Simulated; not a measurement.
# Offsets and T(E) for CdSe/MgSe

Wanted: offsets, T(E) and decay with thickness for CdSe/MgSe. The lead is CdSe zinc blende(001) and the layer set into it MgSe zinc blende(001), on a common net of side 4.243 Å (-3.2 % and +0.0 % against typed lattice constants near PBE's). Layer spacings come from each crystal relaxed along the normal on that net, and the joins take bond lengths estimated from both crystals. The first steps treat the bulk crystals alone. r2SCAN has lattice constants of its own, so the true strain differs.

Calculated with an electronic-structure code; r2SCAN DFT, plane waves, PAW files, in the first sound run; inputs show where later runs differ.

This is a report of a sequence of runs, with most program output left out.

### 1. The structure

It takes space group F-43m (No. 216, cubic). Conventional cell: a = 6.000 Å, b = 6.000 Å, c = 6.000 Å, α = 90.00°, β = 90.00°, γ = 90.00°. Nearest to Mg lie 4 Se at 2.60 Å. Nearest to Se lie 4 Mg at 2.60 Å. Farther neighbours and most contacts between anions are not listed.

### 2. Relaxing along the normal, strain 0.0001, crystal MgSe zinc blende(001)

The crystal is held to the common net and relaxed along the normal.

The input, input.yaml:

```yaml
crystal:
  lattice:
    - [4.243, 0.0, 0.0]
    - [0.0, 4.243, 0.0]
    - [0.0, 0.0, 5.9996442984]
  atoms:
    - { symbol: Mg, position: [0.0, 0.0, 0.0] }
    - { symbol: Se, position: [0.5, 0.0, 0.25] }
    - { symbol: Mg, position: [0.5, 0.5, 0.5] }
    - { symbol: Se, position: [0.0, 0.5, 0.75] }
kpoints:
  mp_grid: { grid: [6, 6, 4] }
scf:
  occupations: { method: fixed }
  max_iter: 120
hamiltonian:
  xc: r2scan
output: {}
relax:
  f_tol: 0.01
  max_steps: 40
  cell: { fix: [a, b, angles] }
```

The run is started by

```
$ dft run input.yaml --threads 4 --pin off --max-ram 10240MiB --backend cpu --events-out ev --progress --plain --runs-dir out
```

Elapsed: 13 s, on 4 threads of Arm Neoverse V2, shared host; peak memory 0.57 GiB.

Step by step:

```tsv
step	energy less that of the first step (eV)	largest force component (eV/Å)	pressure (GPa)	volume (Å³)
1	0.0000	0.0000	-1.26	108.01
2	-0.0089	0.0000	-0.46	106.15
3	-0.0092	0.0000	-0.27	105.71
4*	-0.0090	0.0000	-0.27	105.71
```

Relaxation steps marked * repeat the geometry before them on a plane-wave basis chosen anew for their cell, so energy and pressure can jump there.

Forces are held to the 16 operations that the run works with; a distortion that breaks them can't arise in this run.

```tsv
cell as run	before	after	change
a (Å)	4.243	4.243	+0.0 %
b (Å)	4.243	4.243	+0.0 %
c (Å)	6.000	5.872	-2.1 %
volume (Å³/atom)	27.00	26.43	-2.1 %
```

Final coordinates:

```cif
data_structure
_symmetry_space_group_name_H-M 'P 1'
_symmetry_Int_Tables_number 1
_cell_length_a 4.2430
_cell_length_b 4.2430
_cell_length_c 5.8719
_cell_angle_alpha 90.000
_cell_angle_beta 90.000
_cell_angle_gamma 90.000
_cell_volume 105.71
loop_
_atom_site_label
_atom_site_type_symbol
_atom_site_fract_x
_atom_site_fract_y
_atom_site_fract_z
_atom_site_occupancy
Mg1 Mg 0.00000 0.00000 0.00000 1
Se2 Se 0.50000 0.00000 0.25000 1
Mg3 Mg 0.50000 0.50000 0.50000 1
Se4 Se 0.00000 0.50000 0.75000 1
```

This step gave:

- free energy: -14814.9335 eV
- Fermi energy: 3.847 eV
- pressure: -0.2658 GPa

### 3. Band edges, strain 0.0001, crystal MgSe zinc blende(001)

The band edges of this cell are searched, off the mesh as well.

input.yaml: that of step 2 with these lines changed.

```diff
@@ -4,3 +4,3 @@
     - [0.0, 4.243, 0.0]
-    - [0.0, 0.0, 5.9996442984]
+    - [0.0, 0.0, 5.8718932067]
   atoms:
@@ -12,2 +12,3 @@
   mp_grid: { grid: [6, 6, 4] }
+  band_path: { path: [VBM, CBM], npoints: 24 }
 scf:
@@ -17,6 +18,7 @@
   xc: r2scan
-output: {}
-relax:
-  f_tol: 0.01
-  max_steps: 40
-  cell: { fix: [a, b, angles] }
+output:
+  eigenvalues: true
+checkpoint:
+  write: MgSe.run
+  compress: false
+  write_wavefunctions: false
```

Run time: 14 s. Hardware: 4 threads; peak memory 0.54 GiB.

Numbers from this step:

* gap on the k-mesh: 3.269 eV
* gap on path: 3.269 eV, by band count; negative where bands overlap
* edge places on path: 0, 0 1/A along the path

Levels at VBM (eV): -2.87, -1.21, -1.21, -0.06, -0.06, 0.00, 3.27, 3.82, 5.37, 7.74, 7.74, 7.74.

The searched edges give 3.27 eV, as on the mesh.

### 4. Relaxing along the normal, strain -0.0322, crystal CdSe zinc blende(001)

System of this step: CdSe. Symmetry: I-4m2, No. 119, tetragonal system. The conventional cell has a = 4.243 Å, b = 4.243 Å, c = 6.340 Å, α = 90.00°, β = 90.00°, γ = 90.00°. Nearest to Cd lie 4 Se at 2.65 Å. Nearest to Se lie 4 Cd at 2.65 Å. Farther neighbours and most contacts between anions are not listed.

The input, input.yaml:

```yaml
crystal:
  lattice:
    - [4.243, 0.0, 0.0]
    - [0.0, 4.243, 0.0]
    - [0.0, 0.0, 6.3396442984]
  atoms:
    - { symbol: Cd, position: [0.0, 0.0, 0.0] }
    - { symbol: Se, position: [0.5, 0.0, 0.25] }
    - { symbol: Cd, position: [0.5, 0.5, 0.5] }
    - { symbol: Se, position: [0.0, 0.5, 0.75] }
kpoints:
  mp_grid: { grid: [6, 6, 4] }
scf:
  occupations: { method: fixed }
  max_iter: 120
hamiltonian:
  xc: r2scan
output: {}
relax:
  f_tol: 0.01
  max_steps: 40
  cell: { fix: [a, b, angles] }
```

Wall time 13 s (4 threads); peak memory 0.65 GiB.

The steps of the relaxation:

```tsv
step	energy less that of the first step (eV)	largest force component (eV/Å)	pressure (GPa)	volume (Å³)
1	0.0000	0.0000	0.50	114.13
2	-0.0003	0.0000	0.68	113.78
3*	-0.0002	0.0000	0.68	113.78
```

Relaxation steps marked * repeat the geometry before them on a plane-wave basis chosen anew for their cell, so energy and pressure can jump there.

The run keeps the 16 symmetry operations that it works with, so distortions that break them were not tested.

```tsv
conventional cell, symmetrised	before	after	change
a (Å)	4.243	4.243	+0.0 %
b (Å)	4.243	4.243	+0.0 %
c (Å)	6.340	6.320	-0.3 %
volume (Å³/atom)	28.53	28.44	-0.3 %
```

The relaxed structure:

```xyz
4
Lattice="4.2430 0.0000 0.0000 0.0000 4.2430 0.0000 0.0000 0.0000 6.3199" Properties=species:S:1:pos:R:3 pbc="T T T"
Cd    0.0000    0.0000    0.0000
Se    2.1215    0.0000    1.5800
Cd    2.1215    2.1215    3.1599
Se    0.0000    2.1215    4.7399
```

This step gave:

| Item | Value |
| --- | --- |
| free energy | -27495.6548 eV |
| Fermi energy | 7.075 eV |
| pressure | 0.6784 GPa |

The cell shrank by 0.3 % in volume.

### 5. Band edges, strain -0.0322, crystal CdSe zinc blende(001)

The band edges of the next crystal.

input.yaml: that of step 4 with these lines changed.

```diff
@@ -4,3 +4,3 @@
     - [0.0, 4.243, 0.0]
-    - [0.0, 0.0, 6.3396442984]
+    - [0.0, 0.0, 6.3198608238]
   atoms:
@@ -12,2 +12,3 @@
   mp_grid: { grid: [6, 6, 4] }
+  band_path: { path: [VBM, CBM], npoints: 24 }
 scf:
@@ -17,6 +18,7 @@
   xc: r2scan
-output: {}
-relax:
-  f_tol: 0.01
-  max_steps: 40
-  cell: { fix: [a, b, angles] }
+output:
+  eigenvalues: true
+checkpoint:
+  write: CdSe.run
+  compress: false
+  write_wavefunctions: false
```

Elapsed: 19 s, on 4 threads; peak memory 0.62 GiB.

Numbers from this step:

```yaml
gap_on_the_k_mesh: 1.004 eV
gap_on_path: 1.004 eV, by band count; negative where bands overlap
```

Levels at VBM (eV): -8.00, -7.95, -7.95, -7.84, -7.83, -7.79, -7.53, -4.27, -1.74, -1.74, -0.18, 0.00, 0.00, 1.00, 3.56, 4.40, 6.44, 6.44, 6.46.

The searched edges give 1.00 eV, as on the mesh.

### 6. Transmission through the layer, stack CdSe 12 / MgSe 2, barrier thickness 3.02 Å

This step: r2SCAN DFT, plane waves, PAW files; ballistic transmission by layer matching, the first crystal as both leads.

System of this step: CdSe (12) / MgSe (2). The cell holds 14 atoms: 6 Cd, 7 Se and 1 Mg. Cell: a = 4.243 Å, b = 4.243 Å, c = 22.101 Å, α = 84.5°, β = 84.5°, γ = 90.0°. Regions: 0: CdSe, 12 atoms (6 Cd and 6 Se); 1: MgSe, 2 atoms (1 Mg and 1 Se). The structure's axis is c.

The layer is set into the first crystal, whose middle serves as both leads. T(E) is solved over a window about the lead's gap, at the wavevectors (0, 0).

The input, input.yaml:

```yaml
crystal:
  lattice:
    - [4.243, 0.0, 0.0]
    - [0.0, 4.243, 0.0]
    - [2.1215, 2.1215, 21.8966003211]
  atoms:
    - { symbol: Cd, position: [0.0, 0.0, 0.0] }
    - { symbol: Se, position: [0.4639221344, -0.0360778656, 0.0721557312] }
    - { symbol: Cd, position: [0.4278442688, 0.4278442688, 0.1443114623] }
    - { symbol: Se, position: [-0.1082335967, 0.3917664033, 0.2164671935] }
    - { symbol: Cd, position: [-0.1443114623, -0.1443114623, 0.2886229246] }
    - { symbol: Se, position: [0.3196106721, -0.1803893279, 0.3607786558] }
    - { symbol: Cd, position: [0.2835328065, 0.2835328065, 0.4329343869] }
    - { symbol: Se, position: [-0.252545059, 0.247454941, 0.5050901181] }
    - { symbol: Cd, position: [-0.2886229246, -0.2886229246, 0.5772458492] }
    - { symbol: Se, position: [0.1752992098, -0.3247007902, 0.6494015804] }
    - { symbol: Cd, position: [0.1392213442, 0.1392213442, 0.7215573115] }
    - { symbol: Se, position: [-0.3968565213, 0.1031434787, 0.7937130427] }
    - { symbol: Mg, position: [-0.4310810012, -0.4310810012, 0.8621620025] }
    - { symbol: Se, position: [0.035398423, -0.464601577, 0.9292031541] }
kpoints:
  mp_grid: { grid: [6, 6, 1] }
scf:
  occupations: { method: fermi_dirac, width: 0.02585 }
  max_iter: 120
hamiltonian:
  xc: r2scan
output:
  eigenvalues: true
  transmission:
    leads: [[5, 7]]
    kpoints: [[0.0, 0.0]]
    e_range: [-2.0, 2.5]
    de: 0.06
  write_potential: true
  write_density: true
  volumetric_format: npy
```

Elapsed: 64 s, on 4 threads; peak memory 2.7 GiB; 4.2 min of CPU time.

This step gave:

```
free energy                                     : -89894.4214 eV
Fermi energy                                    : 7.314 eV
potential step in the lower lead                : 0.9 meV
slowest decay in the lead, at its filling level : 0.0859 Å⁻¹
```

One spin. Table of transmission, mean over the listed wavevectors by energy, zero at the Fermi level:

energy (eV), transmission, mean over the listed wavevectors and a bar:
```
   -2.000       1.93 ##############################
   -1.820       1.92 ##############################
   -1.580       1.86 #############################
   -1.400       1.78 ############################
   -1.220       1.68 ##########################
   -0.980       1.47 #######################
   -0.800       1.09 #################
   -0.620       0.18 ###
   -0.380       0.00 
   -0.200       0.00 
   -0.020       0.00 
    0.220       0.00 
    0.400       0.00 
    0.580       0.49 ########
    0.820       0.69 ###########
    1.000       0.74 ############
    1.180       0.78 ############
    1.420       0.81 #############
    1.600       0.83 #############
    1.780       0.84 #############
    2.020       0.85 #############
    2.200       0.86 #############
    2.380       0.87 ##############
```

Lower lead, k parallel (0, 0); values up to 1.5 1/Å, a degenerate pair printed once or twice; energies at which all values exceed this have no row. Table of Im kz of the slowest decaying states by energy, zero at the Fermi level:

```tsv
energy (eV)	decay 1 (Å⁻¹)	decay 2 (Å⁻¹)	decay 3 (Å⁻¹)	decay 4 (Å⁻¹)
-2.0000	1.18	1.46	-	-
-1.7600	1.17	1.45	1.45	-
-1.5200	1.16	1.44	-	-
-1.2800	1.14	1.42	-	-
-0.9800	1.11	1.41	1.47	-
-0.7400	1.09	1.39	1.39	1.46
-0.5000	0.0709	0.0971	0.0971	1.06
-0.2600	0.0866	0.217	1.02	1.37
-0.0200	0.0859	0.282	0.923	1.05
0.2200	0.0691	0.327	0.865	1.03
0.5200	0.368	0.803	0.997	1.32
0.7600	0.393	0.393	0.757	0.965
1.0000	0.413	0.413	0.711	0.931
1.2400	0.427	0.427	0.664	0.894
1.4800	0.439	0.617	0.856	1.26
1.7200	0.447	0.447	0.567	0.816
2.0200	0.453	0.499	0.764	1.23
2.2600	0.437	0.455	0.455	0.720
2.5000	0.364	0.455	0.455	0.672
```

Lower lead, k parallel (0, 0). Table of Re kz of states that move upwards by energy, zero at the Fermi level:

```tsv
energy (eV)	channel 1 (Å⁻¹)	channel 2 (Å⁻¹)	channel 3 (Å⁻¹)
-2.000	-0.699	-0.699	-0.275
-1.820	-0.615	-0.615	-0.243
-1.580	-0.518	-0.518	-0.202
-1.400	-0.452	-0.452	-0.170
-1.220	-0.386	-0.386	-0.137
-0.980	-0.295	-0.295	-0.0895
-0.800	-0.217	-0.217	-0.0426
-0.620	-0.109	-0.109	-
-0.380	-	-	-
-0.200	-	-	-
-0.020	-	-	-
0.220	-	-	-
0.400	-	-	-
0.580	0.0610	-	-
0.820	0.111	-	-
1.000	0.143	-	-
1.180	0.173	-	-
1.420	0.212	-	-
1.600	0.241	-	-
1.780	0.269	-	-
2.020	0.308	-	-
2.200	0.337	-	-
2.380	0.368	-	-
```

At the listed wavevectors the lead's channels close after -0.56 eV and open again at +0.46 eV (grid energies). At +0.66 eV, 0.2 eV over the upper of these grid energies, the mean transmission is 0.58, and at -0.76 eV it is 0.71. In the worse lead the potential repeats within 0.9 meV, which the program lets pass.

### 7. T(E) of the stack, stack CdSe 12 / MgSe 4, barrier thickness 5.95 Å

System of this step: CdSe (12) / MgSe (4). The cell holds 16 atoms: 6 Cd, 8 Se and 2 Mg. Cell: a = 4.243 Å, b = 4.243 Å, c = 24.833 Å, α = 90.0°, β = 90.0°, γ = 90.0°. Regions: 0: CdSe, 12 atoms (6 Cd and 6 Se); 1: MgSe, 4 atoms (2 Mg and 2 Se). The structure's axis is c.

A thicker layer on the same net, with the same lead.

The input, input.yaml:

```yaml
crystal:
  lattice:
    - [4.243, 0.0, 0.0]
    - [0.0, 4.243, 0.0]
    - [0.0, 0.0, 24.8325469244]
  atoms:
    - { symbol: Cd, position: [0.0, 0.0, 0.0] }
    - { symbol: Se, position: [0.5, 0.0, 0.0636247748] }
    - { symbol: Cd, position: [0.5, 0.5, 0.1272495496] }
    - { symbol: Se, position: [0.0, 0.5, 0.1908743244] }
    - { symbol: Cd, position: [0.0, 0.0, 0.2544990992] }
    - { symbol: Se, position: [0.5, 0.0, 0.318123874] }
    - { symbol: Cd, position: [0.5, 0.5, 0.3817486488] }
    - { symbol: Se, position: [0.0, 0.5, 0.4453734236] }
    - { symbol: Cd, position: [0.0, 0.0, 0.5089981985] }
    - { symbol: Se, position: [0.5, 0.0, 0.5726229733] }
    - { symbol: Cd, position: [0.5, 0.5, 0.6362477481] }
    - { symbol: Se, position: [0.0, 0.5, 0.6998725229] }
    - { symbol: Mg, position: [0.0, 0.0, 0.7602287771] }
    - { symbol: Se, position: [0.5, 0.0, 0.819343668] }
    - { symbol: Mg, position: [0.5, 0.5, 0.8784585588] }
    - { symbol: Se, position: [0.0, 0.5, 0.9375734497] }
kpoints:
  mp_grid: { grid: [6, 6, 1] }
scf:
  occupations: { method: fermi_dirac, width: 0.02585 }
  max_iter: 120
hamiltonian:
  xc: r2scan
output:
  eigenvalues: true
  transmission:
    leads: [[5, 7]]
    kpoints: [[0.0, 0.0]]
    e_range: [-2.0, 2.5]
    de: 0.06
  write_potential: true
  write_density: true
  volumetric_format: npy
  elf: true
```

Run time: 66 s. Hardware: 4 threads; peak memory 3 GiB.

Numbers from this step:

```yaml
free_energy: -97301.8883 eV
fermi_energy: 7.107 eV
potential_step_in_the_lower_lead: 1.2 meV
```

One spin. Transmission, mean over the listed wavevectors against energy, zero at the Fermi level:

energy (eV), transmission, mean over the listed wavevectors and a bar:
```
    -2.00       2.21 ##############################
    -1.82       1.59 ######################
    -1.70       1.26 #################
    -1.52       0.93 #############
    -1.40       0.79 ###########
    -1.22       0.64 #########
    -1.04       0.52 #######
    -0.92       0.43 ######
    -0.74       0.03 
    -0.62       0.01 
    -0.44       0.00 
    -0.32       0.00 
    -0.14       0.00 
    -0.02       0.00 
     0.04       0.00 
     0.16       0.00 
     0.34       0.00 
     0.46       0.06 #
     0.64       0.21 ###
     0.82       0.30 ####
     0.94       0.35 #####
     1.12       0.40 #####
     1.24       0.44 ######
     1.42       0.48 #######
     1.54       0.51 #######
     1.72       0.56 ########
     1.90       0.60 ########
     2.02       0.63 #########
     2.20       0.67 #########
     2.32       0.70 #########
     2.50       0.75 ##########
```

Electrostatic potential energy in the ca plane at fractional y = 0.000, with atoms of Cd and Se and Mg within 0.2 Å of it. With pseudopotentials it is smooth inside the atoms' cores, unlike the true potential.

Ten even steps from '0' (-22 eV) to '9' (12 eV), each cell a mean:
```
99999998410015899999999986100168999999998620
99999998631237899999999987522578999999999742
99999999876677767999999998777776789999999886
79999999998884333699999999988743347999999999
58999999999963564489999999998536635899999999
48999999999963664389999999998446644899999999
69999999999973443589999999998634436999999999
89999999988886445899999999888764468999999988
99999999753357889999999998655788899999999864
99999998520026899999999987300378999999998631
99999998400014899999999986000068999999998510
```
Columns run along c (16.0 Å, from fractional 0.36 to 1.00 of the cell; values clipped at the 3rd and 97th percentile), rows up along a (4.2 Å). Atoms in or near the plane, at fractional coordinates: Cd at (0.51, 0.00), Se at (0.57, 0.50), Mg at (0.76, 0.00), Se at (0.82, 0.50).

ELF in the ca plane at fractional y = 0.000, with atoms of Cd and Se and Mg within 0.2 Å of it. It is the smooth field of the valence electrons, not physical close to the nuclei.

Ten even steps from '0' (0.01) to '9' (0.86), each cell a mean:
```
86311100000001136875211100000001257863111000
53235542000000124542245531000001134532355420
22488875200000112213688864100000122224888752
26898887510000001147988886300000011268988875
58863588620000001378843787410000001589635886
68851388630000001378721688510000002588513887
47986788620000001268976887410000001479867886
13799887410000011125899875200000111137998874
32257764100000123332377752000001123322577641
65213321000000135664123210000001246652133210
97411000000001137985210000000001258974110000
```
Columns run along c (16.0 Å, from fractional 0.00 to 0.64 of the cell), rows up along a (4.2 Å). Atoms in or near the plane, at fractional coordinates: Cd at (0.00, 0.00), Se at (0.06, 0.50), Cd at (0.25, 0.00), Se at (0.32, 0.50), Cd at (0.51, 0.00), Se at (0.57, 0.50).

Valence density in the ca plane at fractional y = 0.000, with atoms of Cd and Se and Mg within 0.2 Å of it. It is the smooth field of the valence electrons, not physical close to the nuclei.

Values in e/Å³, 6 rows by 16 columns, each cell a mean:
```
 7  0  0  0  0  1  9  1  0  0  0  0  7  3  0  0
 0  1  0  0  0  0  0  1  1  0  0  0  0  0  1  0
 0 14  2  0  0  0  0  7  9  0  0  0  0  1 15  1
 0  8  1  0  0  0  0  4  5  0  0  0  0  1  8  0
 1  0  0  0  0  0  1  0  0  0  0  0  1  1  0  0
10  0  0  0  0  2 14  1  0  0  0  0 11  5  0  0
```
Columns run along c (16.0 Å, from fractional 0.00 to 0.64 of the cell), rows up along a (4.2 Å). Atoms in or near the plane, at fractional coordinates: Cd at (0.00, 0.00), Se at (0.06, 0.50), Cd at (0.25, 0.00), Se at (0.32, 0.50), Cd at (0.51, 0.00), Se at (0.57, 0.50).

At the listed wavevectors the lead's channels close after -0.62 eV and open again at +0.46 eV (grid energies). At +0.66 eV, 0.2 eV over the upper of these grid energies, the mean transmission is 0.22, and at -0.82 eV it is 0.24. In the worse lead the potential repeats within 1.2 meV, which the program lets pass.

(Part 1 of 3 ends here.)

[Logs are printed without paths, hosts, clocks, repeated set-up lines and the standing remarks that a program may print on its own settings, such as how far it seeks lower states.]

[Hosts, paths, dates, database ids (printed as entryN), source tags and the programs' standing remarks are cut or masked in the printed files.]
